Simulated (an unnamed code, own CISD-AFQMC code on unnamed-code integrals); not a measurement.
HS2, SMILES `[S+]S` (singlet; the order of the spin states depends on the level) (charge 1, multiplicity 1). This singlet lies 0.40 eV below the relaxed triplet at the level composite: frozen-core CCSD(T) with HF/cc-pV5Z and the correlation energy extrapolated as X^-3 from cc-pVQZ and cc-pV5Z, plus phaseless AFQMC minus CCSD(T) in cc-pVTZ // B3LYP-D3(BJ)/def2-TZVP (unnamed code); other levels give the other order.

Cartesian coordinates (Å):
```xyz
3

S      1.4133    -0.2061     0.0000
S     -0.2693     0.6323     0.0000
H     -1.1441    -0.4262     0.0000
```
Charge +1, spin multiplicity 1.

Frozen-core correlation energies in cc-pVTZ at a geometry from B3LYP-D3(BJ)/def2-TZVP, on an HF energy of -795.32931 Ha (<S^2> = 0.00, restricted and unstable towards unrestricted orbitals). Wave-function levels are from the unnamed code, the walk from an own CISD-AFQMC code on the unnamed code integrals (time step 0.005/Ha, trial state from CCSD amplitudes, largest double 0.15).

```csv
level,correlation energy (mHa)
MP2,-331.1
CCSD,-362.9
CCSD(T),-383.6
```

Question: What correlation energy does phaseless AFQMC give, and where does it lie among these levels?

Answer: -385.9 ± 0.4 mHa (one standard error). AFQMC minus each level: MP2 -54.8 mHa, CCSD -23.0 mHa, CCSD(T) -2.3 mHa.
